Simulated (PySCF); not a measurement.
Gas-phase reaction: SnH2Cl2 → SnH2 + Cl2

Method: PySCF energies plus ideal-gas RRHO corrections (1 bar). † marks an energy on the PBE0/def2-TZVP geometry and frequencies; other levels use their own. MP2 freezes the core. All species are closed-shell singlets. Sn: scalar-relativistic def2 core potential, no spin-orbit coupling. SnH2Cl2, SnH2: computed as isolated molecules; such fragments, hydroxides, amides, oligomers or adducts are transient or little studied in the gas. MP2 isn't extrapolated to the basis-set limit; its ΔH°(298 K) is 454.9 kJ in def2-SVP and 438.6 kJ in def2-TZVPP. The harmonic model lacks anharmonicity and excited electronic states, which grow with temperature; levels with a mode under 35 cm⁻¹ are left out. Soft modes under 120 cm⁻¹ make the harmonic entropy rough for SnH2Cl2.

ΔH° and ΔS° at 298 K: BLYP/def2-TZVP† 362 kJ, 138 J/K; MP2/def2-SVP† 455 kJ, 138 J/K; PBE/def2-SVP 404 kJ, 138 J/K; PBE0/def2-QZVP† 414 kJ, 138 J/K; PBE0/def2-TZVP 414 kJ, 138 J/K; ωB97M-V/def2-TZVP† 417 kJ, 138 J/K.

With the heat capacities included, give log10 K (1 bar) at 600, 1000, 1400, 1800, 2500 K from BLYP/def2-TZVP†, MP2/def2-SVP†, PBE/def2-SVP, PBE0/def2-QZVP†, PBE0/def2-TZVP, ωB97M-V/def2-TZVP†.


| T (K) | BLYP/def2-TZVP† | MP2/def2-SVP† | PBE/def2-SVP | PBE0/def2-QZVP† | PBE0/def2-TZVP | ωB97M-V/def2-TZVP† |
|---|---|---|---|---|---|---|
| 600 | -24.4 | -32.5 | -28.0 | -28.9 | -28.9 | -29.2 |
| 1000 | -11.9 | -16.8 | -14.1 | -14.6 | -14.6 | -14.8 |
| 1400 | -6.6 | -10.1 | -8.2 | -8.5 | -8.5 | -8.7 |
| 1800 | -3.7 | -6.4 | -4.9 | -5.2 | -5.2 | -5.3 |
| 2500 | -0.9 | -2.9 | -1.8 | -2.0 | -2.0 | -2.1 |
